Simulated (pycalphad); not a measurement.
All values are pycalphad results on the COST 507 light-alloy database (1999) (1 atm), not direct measurements. These are 1990s assessments: newer ones move some temperatures and phases. Kinetics are ignored, which matters at the lower temperatures.

Molar enthalpy of Ti-3.391Ta (wt.%) in equilibrium (SER reference):

| T (K) | H (kJ/mol) | phases |
|---|---|---|
| 2850 | 112.12 | LIQUID |
| 2730 | 106.57 | LIQUID |
| 2610 | 101.02 | LIQUID |
| 2490 | 95.48 | LIQUID |
| 2370 | 89.93 | LIQUID |
| 2250 | 84.38 | LIQUID |
| 2130 | 78.84 | LIQUID |
| 2010 | 73.29 | LIQUID |
| 1970 | 71.44 | LIQUID |
| 1930 | 55.45 | BCC_A2 |
| 1890 | 53.95 | BCC_A2 |
| 1770 | 49.63 | BCC_A2 |
| 1650 | 45.50 | BCC_A2 |
| 1530 | 41.56 | BCC_A2 |
| 1410 | 37.76 | BCC_A2 |
| 1290 | 34.10 | BCC_A2 |
| 1170 | 30.53 | BCC_A2 |
| 1050 | 22.47 | HCP_A3 |
| 930 | 18.54 | HCP_A3 |
| 810 | 14.75 | HCP_A3 |
| 690 | 11.09 | HCP_A3 |
| 570 | 7.57 | HCP_A3 |

Cooling from 1970 K to 1930 K, across the freezing range, releases 16.0 kJ/mol, or 326 J/g. The slope is 46 J/(mol K) in the liquid and 37 J/(mol K) just below the solidus, where it includes any heat of precipitation. Liquidus 1953 K, solidus 1949 K. Changes were sought between steps of 40 K, so a narrower field can be missed.

BCC_A2 is bcc; HCP_A3 is hcp.
